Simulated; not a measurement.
## armchair SiC nanoribbon (N = 5, F edges): bands by functional and under strain

Aim: is the armchair SiC nanoribbon (N = 5, F edges) a metal or a semiconductor?

Calculated with an electronic-structure code; DFT PBE, plane waves, PAW; relaxation of a wire's period, in the first sound run; inputs show where later runs differ.

### Step 1. The starting structure

The cell holds 14 atoms: 5 Si, 5 C and 4 F. Its edges and angles: a = 16.111 Å, b = 7.000 Å, c = 5.370 Å, α = 90.0°, β = 90.0°, γ = 90.0°. Vacuum lies along a and b. The structure's axis is c.

### Step 2. Relaxation of atoms and period

Band widths follow the bond lengths, so the wire is relaxed first. The atoms and the third cell vector are free; the box across stays fixed as vacuum. A Fermi-Dirac smearing is set since the result may be a metal. The pressure printed is a third of the stress's trace over the whole box, vacuum included; only the stress along the axis is relaxed.

Contents of input.yaml:

```yaml
crystal:
  lattice:
    - [16.111, 0.0, 0.0]
    - [0.0, 7.0, 0.0]
    - [0.0, 0.0, 5.37]
  atoms:
    - { symbol: Si, position: [0.307549046, 0.5, 0.0] }
    - { symbol: Si, position: [0.49998719, 0.5, 0.0] }
    - { symbol: Si, position: [0.692425335, 0.5, 0.0] }
    - { symbol: C, position: [0.307549046, 0.5, 0.333333333] }
    - { symbol: C, position: [0.49998719, 0.5, 0.333333333] }
    - { symbol: C, position: [0.692425335, 0.5, 0.333333333] }
    - { symbol: F, position: [0.236056663, 0.5, 0.45716946] }
    - { symbol: F, position: [0.763917718, 0.5, 0.45716946] }
    - { symbol: Si, position: [0.403768118, 0.5, 0.5] }
    - { symbol: Si, position: [0.596206263, 0.5, 0.5] }
    - { symbol: C, position: [0.403768118, 0.5, 0.833333333] }
    - { symbol: C, position: [0.596206263, 0.5, 0.833333333] }
    - { symbol: F, position: [0.217242878, 0.5, 0.843575419] }
    - { symbol: F, position: [0.782731503, 0.5, 0.843575419] }
kpoints:
  mp_grid: { grid: [1, 1, 15] }
scf:
  occupations: { method: fermi_dirac, width: 0.05 }
hamiltonian:
  xc: pbe
relax:
  cell: { fix: [a, b, alpha, beta, gamma] }
  max_steps: 60
```

Run with:

```bash
dft run input.yaml --threads 8 --pin off --max-ram 16384MiB --backend cpu --events-out ev --progress --plain --runs-dir out
```

Numbers of over 12 decimals in the logs are rounded to 6 here.

The log of the run:

```text
Engine: dft, x86_64-unknown-linux-gnu
Pseudopotentials: kind: paw
Pseudopotential: Si, paw, valence charge 4, recommended cutoff 420 eV (normal), Si.paw
Pseudopotential: C, paw, valence charge 4, recommended cutoff 420 eV (normal), C.paw
Pseudopotential: F, paw, valence charge 7, recommended cutoff 420 eV (normal), F.paw
Functional definition: PBE
  parameter kappa = 0.804
  parameter beta = 0.066725
  exchange = pbe_x(kappa = kappa, mu = beta*pi^2/3)
  correlation = pbe_c(beta = beta)
Crystal: 14 atoms, lattice volume = 605.612 Å³
Basis set: ecut = 420 eV, 11811 PW (Γ), exchange–correlation on 216×96×72 points (8 copies of the dense FFT grid, shifted against one another)
Bands: 48, of which v1, the nominal top of the filled ones, is band 34 counted from 1 (33 counted from 0)
Symmetry: 4 space group operations
Space group: Pmm2 (ITA 25), of the structure as read, at distance tolerance 8.5e-5 Å
k-points: 8 of 15 (time reversal used)
Non-local potential: Si, projectors of the file, l = 0: 2, l = 1: 2, l = 2: 2
Non-local potential: C, projectors of the file, l = 0: 2, l = 1: 2, l = 2: 1
Non-local potential: F, projectors of the file, l = 0: 2, l = 1: 2, l = 2: 1
PAW form: soft (Blöchl's): semilocal exchange-correlation on the pseudo side does not see the compensation charge
PAW one-centre angular grid: Si, 110 points (default); XC on 64 Gauss nodes
PAW one-centre angular grid: C, 110 points (default); XC on 64 Gauss nodes
PAW one-centre angular grid: F, 110 points (default); XC on 64 Gauss nodes
Initial density: superposition of atomic densities (neutral atoms: chi_scale 0, normalization atom), corrected by the library's trained network
Initial wavefunctions: pseudopotential atomic-orbital guess
Functional: x = pbe(κ = 0.804, μ = 0.219515), c = pbe(β = 0.066725)
SCF iter   1: F=—  HF=-7660.602911 eV  |F-HF|=—  |Δ(HF+E_count)|=         —  Δρ=3.82e-3  dr2=8.79e-2  ethr=1.77e-3  ⟨swp⟩=9.1  Hψ=2176  notcnv=0  defer=6
preconditioner: auto → Resta (q_TF=auto, 1.895 Å⁻¹)  ε∞=2.3  [insulator: Δε(μ)=2.062 eV  Ē_g=10.276 eV  σ=0.050 eV  W_gap=1.00  n_scr=74 (ndim 8)  ℏωp=11.7 eV  f_vac=0.606  D(μ)=0.00/eV (n_scr^D=0)  ε∞_Penn≈2.3  vacuum switching on, ρ_ref=7.7e-3 e/Å³]
SCF iter   2: F=—  HF=-7660.597411 eV  |F-HF|=—  |Δ(HF+E_count)|=   5.50e-3  Δρ=2.04e-3  dr2=1.63e-2  ethr=1.29e-4  ⟨swp⟩=2.5  Hψ=715  notcnv=0  defer=51
SCF iter   3: F=—  HF=-7660.599374 eV  |F-HF|=—  |Δ(HF+E_count)|=   1.96e-3  Δρ=8.18e-4  dr2=4.08e-3  ethr=2.39e-5  ⟨swp⟩=2.0  Hψ=597  notcnv=0  defer=51
SCF iter   4: F=—  HF=-7660.601433 eV  |F-HF|=—  |Δ(HF+E_count)|=   2.06e-3  Δρ=1.85e-4  dr2=4.39e-4  ethr=6.00e-6  ⟨swp⟩=2.2  Hψ=562  notcnv=0  defer=51
SCF iter   5: F=—  HF=-7660.601429 eV  |F-HF|=—  |Δ(HF+E_count)|=   4.11e-6  Δρ=8.87e-5  dr2=3.84e-5  ethr=6.46e-7  ⟨swp⟩=2.2  Hψ=578  notcnv=0  defer=51
SCF iter   6: F=—  HF=-7660.601801 eV  |F-HF|=—  |Δ(HF+E_count)|=   3.72e-4  Δρ=4.62e-5  dr2=1.01e-5  ethr=5.64e-8  ⟨swp⟩=2.0  Hψ=619  notcnv=0  defer=51
SCF iter   7: F=—  HF=-7660.601803 eV  |F-HF|=—  |Δ(HF+E_count)|=   2.12e-6  Δρ=9.48e-6  dr2=4.35e-7  ethr=1.48e-8  ⟨swp⟩=2.0  Hψ=587  notcnv=0  defer=51
SCF iter   8: F=—  HF=-7660.601803 eV  |F-HF|=—  |Δ(HF+E_count)|=   1.94e-7  Δρ=5.08e-6  dr2=1.12e-7  ethr=1.47e-10  ⟨swp⟩=5.1  Hψ=1441  notcnv=0
SCF iter   9: F=-7660.601803 eV  HF=-7660.601803 eV  |F-HF|=4.43e-9  |Δ(HF+E_count)|=   1.87e-8  Δρ=1.28e-6  dr2=7.09e-9  ethr=1.47e-10  ⟨swp⟩=5.0  Hψ=1208  notcnv=0
SCF 1 converged in 9 iterations: F = -7660.601803 eV  dr2 = 7.09e-9
  greatest PAW one-centre occupation: 0.934 electrons in one spin orbital (limit 2), on the F atom at site 7 (counted from 0), in its partial waves of l = 0
relax step   1: F+E_penalty+E_count = -7660.60180298 eV  Δ(F+E_penalty+E_count) = +0.000e0 eV  max|allowed force component| = 2.981e0 eV/Å  Δτ_max = 0.0000 Å  P = +0.264 GPa  Ω = 605.612 Å³  fix = [a, b, alpha, beta, gamma]  reactions: a -1.322, b +0.252 GPa  (9 SCF iters, dr2 threshold 1.00e-7 eV, accepted)
Crystal: 14 atoms, lattice volume = 617.153 Å³
Basis set: ecut = 420 eV, 12069 PW (Γ), exchange–correlation on 216×96×72 points (8 copies of the dense FFT grid, shifted against one another)
Initial density: handed on by an earlier stage of this run
Initial wavefunctions: those handed on with the density
iter 1 solved again at ethr=4.55e-4 eV; its pass at ethr=3.10e-3 eV (dr2=3.09e-1 eV) is discarded
SCF iter   1: F=—  HF=-7661.483188 eV  |F-HF|=—  |Δ(HF+E_count)|=         —  Δρ=1.21e-2  dr2=3.09e-1  ethr=4.55e-4  ⟨swp⟩=2.6  Hψ=2079  notcnv=0
preconditioner: auto → Resta (q_TF=auto, 1.889 Å⁻¹)  ε∞=2.3  [insulator: Δε(μ)=1.929 eV  Ē_g=10.285 eV  σ=0.050 eV  W_gap=1.00  n_scr=74 (ndim 8)  ℏωp=11.6 eV  f_vac=0.612  D(μ)=0.00/eV (n_scr^D=0)  ε∞_Penn≈2.3  vacuum switching on, ρ_ref=7.7e-3 e/Å³]
SCF iter   2: F=—  HF=-7661.432388 eV  |F-HF|=—  |Δ(HF+E_count)|=   5.08e-2  Δρ=5.89e-3  dr2=6.88e-2  ethr=4.55e-4  ⟨swp⟩=3.4  Hψ=708  notcnv=0
SCF iter   3: F=—  HF=-7661.432308 eV  |F-HF|=—  |Δ(HF+E_count)|=   8.03e-5  Δρ=2.39e-3  dr2=2.33e-2  ethr=1.01e-4  ⟨swp⟩=2.0  Hψ=762  notcnv=0  defer=54
SCF iter   4: F=—  HF=-7661.427943 eV  |F-HF|=—  |Δ(HF+E_count)|=   4.36e-3  Δρ=4.22e-4  dr2=6.16e-4  ethr=3.42e-5  ⟨swp⟩=2.0  Hψ=644  notcnv=0  defer=54
SCF iter   5: F=—  HF=-7661.428187 eV  |F-HF|=—  |Δ(HF+E_count)|=   2.43e-4  Δρ=1.51e-4  dr2=1.14e-4  ethr=9.06e-7  ⟨swp⟩=2.0  Hψ=587  notcnv=0  defer=54
SCF iter   6: F=—  HF=-7661.428190 eV  |F-HF|=—  |Δ(HF+E_count)|=   2.71e-6  Δρ=3.72e-5  dr2=6.84e-6  ethr=1.68e-7  ⟨swp⟩=2.0  Hψ=562  notcnv=0  defer=49
SCF iter   7: F=—  HF=-7661.428191 eV  |F-HF|=—  |Δ(HF+E_count)|=   1.78e-6  Δρ=1.82e-5  dr2=1.79e-6  ethr=2.06e-9  ⟨swp⟩=5.0  Hψ=1464  notcnv=0
SCF iter   8: F=-7661.428192 eV  HF=-7661.428192 eV  |F-HF|=4.60e-8  |Δ(HF+E_count)|=   2.50e-7  Δρ=3.99e-6  dr2=5.62e-8  ethr=2.06e-9  ⟨swp⟩=5.0  Hψ=1238  notcnv=0
SCF 2 converged in 8 iterations: F = -7661.428192 eV  dr2 = 5.62e-8
  greatest PAW one-centre occupation: 0.933 electrons in one spin orbital (limit 2), on the F atom at site 12 (counted from 0), in its partial waves of l = 0
relax step   2: F+E_penalty+E_count = -7661.42819158 eV  Δ(F+E_penalty+E_count) = -8.264e-1 eV  max|allowed force component| = 1.380e0 eV/Å  Δτ_max = 0.1676 Å  P = -0.198 GPa  Ω = 617.153 Å³  energy of the carried Pulay correction = -8.879e-3 eV  fix = [a, b, alpha, beta, gamma]  reactions: a -0.836, b +0.227 GPa  (8 SCF iters, dr2 threshold 1.40e-6 eV, accepted)
Crystal: 14 atoms, lattice volume = 618.166 Å³
[...]
relax step   3: F+E_penalty+E_count = -7661.54568639 eV  Δ(F+E_penalty+E_count) = -1.175e-1 eV  max|allowed force component| = 9.373e-1 eV/Å  Δτ_max = 0.2000 Å  P = -0.083 GPa  Ω = 618.166 Å³  energy of the carried Pulay correction = -9.650e-3 eV  fix = [a, b, alpha, beta, gamma]  reactions: a -0.930, b +0.222 GPa  (7 SCF iters, dr2 threshold 1.40e-6 eV, accepted)
[...]
relax step   4: F+E_penalty+E_count = -7661.64420598 eV  Δ(F+E_penalty+E_count) = -9.852e-2 eV  max|allowed force component| = 1.036e-1 eV/Å  Δτ_max = 0.1080 Å  P = +0.119 GPa  Ω = 620.931 Å³  energy of the carried Pulay correction = -1.175e-2 eV  fix = [a, b, alpha, beta, gamma]  reactions: a +0.133, b +0.216 GPa  (7 SCF iters, dr2 threshold 1.40e-6 eV, accepted)
[...]
relax step   5: F+E_penalty+E_count = -7661.64520493 eV  Δ(F+E_penalty+E_count) = -9.989e-4 eV  max|allowed force component| = 1.342e-2 eV/Å  Δτ_max = 0.0074 Å  P = +0.074 GPa  Ω = 620.760 Å³  energy of the carried Pulay correction = -1.162e-2 eV  fix = [a, b, alpha, beta, gamma]  reactions: a +0.001, b +0.216 GPa  (5 SCF iters, dr2 threshold 6.71e-7 eV, accepted)
[...]
relax step   6: F+E_penalty+E_count = -7661.64521216 eV  Δ(F+E_penalty+E_count) = -7.236e-6 eV  max|allowed force component| = 3.193e-3 eV/Å  Δτ_max = 0.0018 Å  P = +0.070 GPa  Ω = 620.777 Å³  energy of the carried Pulay correction = -1.163e-2 eV  fix = [a, b, alpha, beta, gamma]  reactions: a -0.003, b +0.216 GPa  (5 SCF iters, dr2 threshold 1.13e-8 eV, accepted)
[...]
relax step   7: F+E_penalty+E_count = -7661.66150697 eV  Δ(F+E_penalty+E_count) = -1.629e-2 eV  max|allowed force component| = 3.121e-3 eV/Å  Δτ_max = 0.0000 Å  P = +0.116 GPa  Ω = 620.777 Å³  fix = [a, b, alpha, beta, gamma]  reactions: a +0.001, b +0.254 GPa  stress off target by 9.34e-2 GPa on what of the cell is left free  SCF on the basis re-selected at this cell (its energy is not comparable with the rows above)  (7 SCF iters)
[...]
relax step   8: F+E_penalty+E_count = -7661.66119825 eV  Δ(F+E_penalty+E_count) = +3.087e-4 eV  max|allowed force component| = 6.440e-3 eV/Å  Δτ_max = 0.0015 Å  P = +0.083 GPa  Ω = 621.361 Å³  energy of the carried Pulay correction = -4.679e-4 eV  fix = [a, b, alpha, beta, gamma]  reactions: a -0.002, b +0.254 GPa  (6 SCF iters, dr2 threshold 2.18e-8 eV, accepted)
iter 1 solved again at ethr=6.30e-7 eV; its pass at ethr=3.10e-3 eV (dr2=4.29e-4 eV) is discarded
SCF iter   1: F=—  HF=-7661.660739 eV  |F-HF|=—  |Δ(HF+E_count)|=         —  Δρ=1.20e-5  dr2=6.43e-8  ethr=6.30e-7  ⟨swp⟩=3.8  Hψ=3189  notcnv=0
eigensolver tolerance schedule: the retry pair's looser diagonalisation over-reported the residual by 6666.78 of it (diagonalisation noise at an unbounded share of the residual, at the tolerance the schedule requests for it); recorded, not acted on — ethr = c·dr2/N_el stays at c = 1.0e-1
preconditioner: auto → Resta (q_TF=auto, 1.887 Å⁻¹)  ε∞=2.3  [insulator: Δε(μ)=1.901 eV  Ē_g=10.316 eV  σ=0.050 eV  W_gap=1.00  n_scr=74 (ndim 8)  ℏωp=11.5 eV  f_vac=0.612  D(μ)=0.00/eV (n_scr^D=0)  ε∞_Penn≈2.3  vacuum switching on, ρ_ref=7.7e-3 e/Å³]
SCF iter   2: F=—  HF=-7661.661699 eV  |F-HF|=—  |Δ(HF+E_count)|=   9.60e-4  Δρ=6.16e-6  dr2=1.98e-8  ethr=9.45e-11  ⟨swp⟩=4.1  Hψ=1030  notcnv=0
SCF iter   3: F=—  HF=-7661.661744 eV  |F-HF|=—  |Δ(HF+E_count)|=   4.50e-5  Δρ=2.81e-6  dr2=4.84e-9  ethr=2.91e-11  ⟨swp⟩=2.0  Hψ=638  notcnv=0
SCF iter   4: F=—  HF=-7661.661760 eV  |F-HF|=—  |Δ(HF+E_count)|=   1.60e-5  Δρ=5.49e-7  dr2=6.90e-10  ethr=7.11e-12  ⟨swp⟩=3.2  Hψ=861  notcnv=0
SCF iter   5: F=-7661.661761 eV  HF=-7661.661761 eV  |F-HF|=4.92e-9  |Δ(HF+E_count)|=   9.17e-7  Δρ=1.14e-7  dr2=7.53e-11  ethr=1.00e-12  ⟨swp⟩=3.4  Hψ=1734  notcnv=0
SCF 9 converged in 5 iterations: F = -7661.661761 eV  dr2 = 7.53e-11
relax step   9: F+E_penalty+E_count = -7661.66176081 eV  Δ(F+E_penalty+E_count) = -5.626e-4 eV  max|allowed force component| = 6.439e-3 eV/Å  Δτ_max = 0.0000 Å  P = +0.084 GPa  Ω = 621.361 Å³  fix = [a, b, alpha, beta, gamma]  reactions: a -0.002, b +0.254 GPa  stress off target by 1.12e-3 GPa on what of the cell is left free  SCF on the basis re-selected at this cell (its energy is not comparable with the rows above)  (5 SCF iters)
basis re-selected at this cell: Δ(F+E_penalty+E_count) = -5.626e-4 eV, ΔP = +0.001 GPa vs the last step (what re-selecting the basis moved, of the pressure what is left beyond the Pulay correction that the steps carried, after the strain that the cell walked since its last selection, with what the two solves' SCF thresholds leave and, on support functions, any second-order correction that the steps lacked; it is no m [...]
SCF converged after 5 iterations
Free energy (F): -7661.661761 eV
Harris-Foulkes:  -7661.661761 eV  (|F-HF|=4.92e-9)
Internal energy: -7661.661761 eV  (E = F + TS)
E sigma→0 (E₀):  -7661.661761 eV
Fermi energy:    -1.172054 eV
--- Per-component energies (eV) ---
  E_band       = -718.115038
  E_kinetic    = 1478.292289
  E_local      = -10064.843393  (includes V_loc(G=0)·N_el)
  E_nonlocal   = 555.319355
  E_hartree    = 4278.309284
  E_xc         = -831.235442
  E_vxc        = -934.509899  (∫ρ·V_xc dr)
  E_paw        = -3861.520860  (= ΣΔE_a)
  E_vpaw       = -309.000816  (= ΣTr[D̂ρ^β])
  E_aug_tail   = 0.008281  (compensation charges beyond the density's cutoff)
  E_ewald      = 784.008724
  E_smearing   = -0.000000  (= −TS)
  E_closure    = -0.000000  (closes the sum)
  Σ components = -7661.661761   (vs F -7661.661761, Δ=0.00e0)
--- Forces (eV/Å), atoms counted from 1 ---
  atom   1  Si     0.00191026    -0.00000000    -0.00351751
  atom   2  Si     0.00000000     0.00000000    -0.00643658
  atom   3  Si    -0.00191026     0.00000000    -0.00351751
  atom   4  C     -0.00371280     0.00000000     0.00408242
  atom   5  C     -0.00000000    -0.00000000     0.00228177
  atom   6  C      0.00371280    -0.00000000     0.00408242
  atom   7  F      0.00259144    -0.00000000    -0.00146268
  atom   8  F     -0.00259144     0.00000000    -0.00146268
  atom   9  Si    -0.00096888     0.00000000     0.00082489
  atom  10  Si     0.00096888    -0.00000000     0.00082489
  atom  11  C      0.00230470    -0.00000000     0.00163502
  atom  12  C     -0.00230470     0.00000000     0.00163502
  atom  13  F     -0.00072531     0.00000000     0.00053198
  atom  14  F      0.00072531    -0.00000000     0.00053198
  max |Σ_I F_I| component: 3.34e-5 eV/Å
--- Stress (GPa, compression-positive) ---
       -0.001766      -0.000000      -0.000000
       -0.000000       0.253833       0.000000
       -0.000000       0.000000      -0.001124
  P = ⅓ Tr σ = 0.0836 GPa (0.836 kbar)
--- Relaxed structure (7 steps of the walk, 7 accepted, 2 SCFs on fresh bases) ---
  F+E_penalty+E_count = -7661.66176081 eV   max|allowed force component| = 6.439e-3 eV/Å   (the final SCF, on the basis selected at the relaxed cell)
  cell:  # Å, volume = 621.3608 Å³
    - [16.111, 0, 0]
    - [0, 7.0, 0]
    - [0, 0, 5.509641]
  atoms:
    - { symbol: Si, position: [0.314330, 0.500000, 0.00534173] }
    - { symbol: Si, position: [0.499987, 0.500000, -0.0029461] }
    - { symbol: Si, position: [0.685645, 0.500000, 0.00534173] }
    - { symbol: C, position: [0.311601, 0.500000, 0.325119] }
    - { symbol: C, position: [0.499987, 0.500000, 0.323789] }
    - { symbol: C, position: [0.688373, 0.500000, 0.325119] }
    - { symbol: F, position: [0.234048, 0.500000, 0.429466] }
    - { symbol: F, position: [0.765926, 0.500000, 0.429466] }
    - { symbol: Si, position: [0.405375, 0.500000, 0.497459] }
    - { symbol: Si, position: [0.594600, 0.500000, 0.497459] }
    - { symbol: C, position: [0.404946, 0.500000, 0.825111] }
    - { symbol: C, position: [0.595028, 0.500000, 0.825111] }
    - { symbol: F, position: [0.223785, 0.500000, 0.891160] }
    - { symbol: F, position: [0.776189, 0.500000, 0.891160] }
```

The job ended after 17 s (8 threads of AMD EPYC 9R14 (Zen 4), shared host; peak memory 1.4 GiB; 2 min of CPU time).

The steps of the relaxation:

| step | energy less that of the first step (eV) | largest force component (eV/Å) | pressure (GPa) | volume (Å³) |
| --- | --- | --- | --- | --- |
| 1 | 0.0000 | 2.9813 | 0.26 | 605.61 |
| 2 | -0.8264 | 1.3802 | -0.20 | 617.15 |
| 3 | -0.9439 | 0.9373 | -0.08 | 618.17 |
| 4 | -1.0424 | 0.1036 | 0.12 | 620.93 |
| 5 | -1.0434 | 0.0134 | 0.07 | 620.76 |
| 6 | -1.0434 | 0.0032 | 0.07 | 620.78 |
| 7* | -1.0597 | 0.0031 | 0.12 | 620.78 |
| 8 | -1.0594 | 0.0064 | 0.08 | 621.36 |
| 9* | -1.0600 | 0.0064 | 0.08 | 621.36 |

Relaxation steps marked * repeat the geometry before them on a plane-wave basis chosen anew for their cell, so energy and pressure can jump there.

Forces are held to the 4 operations that the run works with; a distortion that breaks them can't arise in this run.

| cell as run | before | after | change |
| --- | --- | --- | --- |
| c (Å) | 5.370 | 5.510 | +2.6 % |

The atoms that moved most (Å, along periodic axes as changes of fractional coordinates times the final cell, across vacuum about the mean position):

| atom | dx | dy | dz | length |
| --- | --- | --- | --- | --- |
| F14 | -0.105 | 0.000 | 0.262 | 0.283 |
| F13 | 0.105 | 0.000 | 0.262 | 0.283 |
| F7 | -0.032 | 0.000 | -0.153 | 0.156 |
| F8 | 0.032 | 0.000 | -0.153 | 0.156 |
| Si3 | -0.109 | 0.000 | 0.029 | 0.113 |
| Si1 | 0.109 | 0.000 | 0.029 | 0.113 |
| C6 | -0.065 | 0.000 | -0.045 | 0.079 |
| C4 | 0.065 | 0.000 | -0.045 | 0.079 |

Numbers from this step:

```yaml
cell_length_along_the_wire: 5.510 Å
```

The cell's length comes to 5.510 Å with spin left out.

(Continued in part 2 of 3.)

[Logs are printed without paths, hosts, clocks, repeated set-up lines and the standing remarks that a program may print on its own settings, such as how far it seeks lower states.]

[Hosts, paths, dates, database ids (printed as entryN), source tags and the programs' standing remarks are cut or masked in the printed files.]
